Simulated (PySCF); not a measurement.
Al(AsH2)(F)(Me) (CH5AlAsF), SMILES [CH3][Al]([F])[AsH2].

Coordinates come from a B3LYP-D3(BJ)/def2-SVP optimisation. The structure was generated by enumeration; whether it is a known compound was not checked.

All values below come from PySCF with B3LYP-D3(BJ)/def2-SVP.

Frequencies are harmonic and unscaled.

```json
[
 {"mode": "1", "ν (cm⁻¹)": "32", "IR (km/mol)": "0.0", "Raman (Å⁴/amu)": "0.1", "depolarisation": "0.61", "moving atoms (share of kinetic energy)": "H 97 %"},
 {"mode": "2", "ν (cm⁻¹)": "82", "IR (km/mol)": "2.2", "Raman (Å⁴/amu)": "0.4", "depolarisation": "0.61", "moving atoms (share of kinetic energy)": "H 80 %"},
 {"mode": "3", "ν (cm⁻¹)": "123", "IR (km/mol)": "1.4", "Raman (Å⁴/amu)": "2.3", "depolarisation": "0.51", "moving atoms (share of kinetic energy)": "H 36 %, C 26 %, Al 17 %, F 16 %"},
 {"mode": "4", "ν (cm⁻¹)": "173", "IR (km/mol)": "13.1", "Raman (Å⁴/amu)": "2.1", "depolarisation": "0.47", "moving atoms (share of kinetic energy)": "F 47 %, As 19 %, Al 12 %, C 11 %, H 11 %"},
 {"mode": "5", "ν (cm⁻¹)": "186", "IR (km/mol)": "21.4", "Raman (Å⁴/amu)": "3.1", "depolarisation": "0.38", "moving atoms (share of kinetic energy)": "Al 47 %, F 23 %, H 19 %"},
 {"mode": "6", "ν (cm⁻¹)": "318", "IR (km/mol)": "19.8", "Raman (Å⁴/amu)": "18.7", "depolarisation": "0.13", "moving atoms (share of kinetic energy)": "Al 42 %, As 21 %, C 16 %, F 11 %, H 11 %"},
 {"mode": "7", "ν (cm⁻¹)": "479", "IR (km/mol)": "4.0", "Raman (Å⁴/amu)": "1.0", "depolarisation": "0.68", "moving atoms (share of kinetic energy)": "H 94 %"},
 {"mode": "8", "ν (cm⁻¹)": "555", "IR (km/mol)": "3.3", "Raman (Å⁴/amu)": "8.7", "depolarisation": "0.68", "moving atoms (share of kinetic energy)": "H 92 %"},
 {"mode": "9", "ν (cm⁻¹)": "637", "IR (km/mol)": "29.1", "Raman (Å⁴/amu)": "4.6", "depolarisation": "0.75", "moving atoms (share of kinetic energy)": "H 70 %, C 18 %, Al 11 %"},
 {"mode": "10", "ν (cm⁻¹)": "646", "IR (km/mol)": "64.3", "Raman (Å⁴/amu)": "7.7", "depolarisation": "0.15", "moving atoms (share of kinetic energy)": "C 35 %, Al 30 %, H 27 %, F 8 %"},
 {"mode": "11", "ν (cm⁻¹)": "690", "IR (km/mol)": "76.9", "Raman (Å⁴/amu)": "1.6", "depolarisation": "0.71", "moving atoms (share of kinetic energy)": "H 67 %, C 20 %, Al 8 %"},
 {"mode": "12", "ν (cm⁻¹)": "860", "IR (km/mol)": "120.0", "Raman (Å⁴/amu)": "0.5", "depolarisation": "0.73", "moving atoms (share of kinetic energy)": "Al 47 %, F 47 %"},
 {"mode": "13", "ν (cm⁻¹)": "989", "IR (km/mol)": "23.0", "Raman (Å⁴/amu)": "37.0", "depolarisation": "0.75", "moving atoms (share of kinetic energy)": "H 99 %"},
 {"mode": "14", "ν (cm⁻¹)": "1214", "IR (km/mol)": "18.6", "Raman (Å⁴/amu)": "8.0", "depolarisation": "0.16", "moving atoms (share of kinetic energy)": "H 79 %, C 21 %"},
 {"mode": "15", "ν (cm⁻¹)": "1422", "IR (km/mol)": "2.7", "Raman (Å⁴/amu)": "12.1", "depolarisation": "0.75", "moving atoms (share of kinetic energy)": "H 95 %"},
 {"mode": "16", "ν (cm⁻¹)": "1426", "IR (km/mol)": "1.5", "Raman (Å⁴/amu)": "8.9", "depolarisation": "0.75", "moving atoms (share of kinetic energy)": "H 95 %"},
 {"mode": "17", "ν (cm⁻¹)": "2164", "IR (km/mol)": "72.6", "Raman (Å⁴/amu)": "166.6", "depolarisation": "0.16", "moving atoms (share of kinetic energy)": "H 99 %"},
 {"mode": "18", "ν (cm⁻¹)": "2181", "IR (km/mol)": "83.1", "Raman (Å⁴/amu)": "141.5", "depolarisation": "0.61", "moving atoms (share of kinetic energy)": "H 99 %"},
 {"mode": "19", "ν (cm⁻¹)": "3017", "IR (km/mol)": "3.5", "Raman (Å⁴/amu)": "151.1", "depolarisation": "0.01", "moving atoms (share of kinetic energy)": "H 97 %"},
 {"mode": "20", "ν (cm⁻¹)": "3100", "IR (km/mol)": "3.9", "Raman (Å⁴/amu)": "115.6", "depolarisation": "0.73", "moving atoms (share of kinetic energy)": "H 91 %, C 9 %"},
 {"mode": "21", "ν (cm⁻¹)": "3121", "IR (km/mol)": "5.0", "Raman (Å⁴/amu)": "89.3", "depolarisation": "0.73", "moving atoms (share of kinetic energy)": "H 91 %, C 9 %"}
]
```
